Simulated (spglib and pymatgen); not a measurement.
An unreduced description of a crystal follows.

```
CELL_PARAMETERS angstrom
      0.00000     0.00000     7.62777
     -7.54124     4.59256     7.62777
      0.00000    -4.59256     0.00000
ATOMIC_POSITIONS crystal
  Ni 0.48856 0.06589 0.44808
  Ni 0.65478 0.56589 0.94808
  Ni 0.28102 0.43965 0.32184
  Ni 0.11480 0.93965 0.82184
  Pr 0.10211 0.23149 0.11368
  Pr 0.05955 0.77405 0.15624
  Pr 0.66747 0.27405 0.65624
  Pr 0.71003 0.73149 0.61368
  Sn 0.11099 0.43641 0.81860
  Sn 0.29131 0.93641 0.31860
  Sn 0.65859 0.06913 0.95132
  Sn 0.47827 0.56913 0.45132
```

**Question.** Determine the space group and list the independent atoms.

**Answer.** Orthorhombic, point group mmm, Pearson symbol oP12; the primitive cell holds 12 atoms. Sites, in one of the equivalent choices of origin:

Space group Pnma (No. 62); a = 7.5412 Å, b = 4.5926 Å, c = 7.6278 Å, α = β = γ = 90.00°

```csv
atom,site,symmetry,x,y,z
Pr,4c,.m.,0.4787,0.2500,0.1960
Ni,4c,.m.,0.1869,0.2500,0.9169
Sn,4c,.m.,0.1836,0.7500,0.0902
```

Coordinates from mp-22164 of the Materials Project (computed, not measured). By spglib and pymatgen, symprec 0.01 Å.
